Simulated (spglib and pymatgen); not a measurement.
Input:

```cif
data_Rb4Te4
_chemical_formula_sum 'Rb4 Te4'
_space_group_name_H-M_alt 'P 1'
_space_group_IT_number 1
_cell_length_a 5.88326
_cell_length_b 11.19079
_cell_length_c 4.89739
_cell_angle_alpha 90.000
_cell_angle_beta 90.000
_cell_angle_gamma 90.000
loop_
_space_group_symop_operation_xyz
  'x, y, z'
loop_
_atom_site_label
_atom_site_type_symbol
_atom_site_fract_x
_atom_site_fract_y
_atom_site_fract_z
_atom_site_occupancy
Rb1 Rb 0.67151 0.86596 0.50000 1
Rb2 Rb 0.32849 0.13404 0.50000 1
Rb3 Rb 0.17151 0.63404 0.50000 1
Rb4 Rb 0.82849 0.36596 0.50000 1
Te1 Te 0.14027 0.89686 0.00000 1
Te2 Te 0.85973 0.10314 0.00000 1
Te3 Te 0.64027 0.60314 0.00000 1
Te4 Te 0.35973 0.39686 0.00000 1
```

Question: What is the symmetry of this crystal? Give space group, standard cell and sites.

Answer: Orthorhombic, point group mmm, Pearson symbol oP8; the primitive cell holds 8 atoms. Sites, in one of the equivalent choices of origin:

Space group Pbam (No. 55); a = 5.8833 Å, b = 11.1908 Å, c = 4.8974 Å, α = β = γ = 90.00°

```csv
atom,site,symmetry,x,y,z
Rb,4h,..m,0.3285,0.1340,0.5000
Te,4g,..m,0.3597,0.3969,0.0000
```

Coordinates from mp-8360 of the Materials Project (computed, not measured). Worked out with spglib and pymatgen to 0.01 Å.
